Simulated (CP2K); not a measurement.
The C K edge of 3-aminofuran was computed by TDDFT (CP2K XAS_TDP, aug-cc-pVDZ, TDA) at these levels: PBEh(45%), PBEh(45%) + GW2X and PBEh(60%). The first three lines of C2 (bonded to 2 C and N) with a strength over 0.0015, energy in eV and strength:

| run | first | second | third |
| --- | --- | --- | --- |
| 1 | 287.17 (0.067) | 290.18 (0.006) | 290.35 (0.007) |
| 2 | 289.01 (0.053) | 290.87 (0.003) | 291.11 (0.009) |
| 3 | 283.24 (0.055) | 285.10 (0.003) | 285.33 (0.009) |

Q: Which run is which?

Run 1: PBEh(60%) (60 % exact exchange). Run 2: PBEh(45%) + GW2X (45 % exact exchange). Run 3: PBEh(45%) (45 % exact exchange). Self-interaction lifts the core level, so the uncorrected lines rise with the share of exact exchange. The GW2X run keeps the spacings of its parent: 1.86 eV between the first two lines in run 2, 1.86 eV in run 3. Its shift is +5.77 eV, since the Kohn–Sham level at this share of exchange lies that far above the quasiparticle level.

Wall times in the study that this comes from, which may hold more runs than are used here (CP2K, core-level spectrum, C4H5NO, 11 atoms, basis aug-cc-pVDZ), all on 2 threads of Arm Neoverse V1, shared host:

| level | runs | wall time |
| --- | --- | --- |
| PBEh(45%), all-electron | 2 | 40 to 87 s each |
| PBEh(60%), all-electron | 1 | 89 s |

[Hosts, paths, dates, database ids (printed as entryN), source tags and the programs' standing remarks are cut or masked in the printed files.]
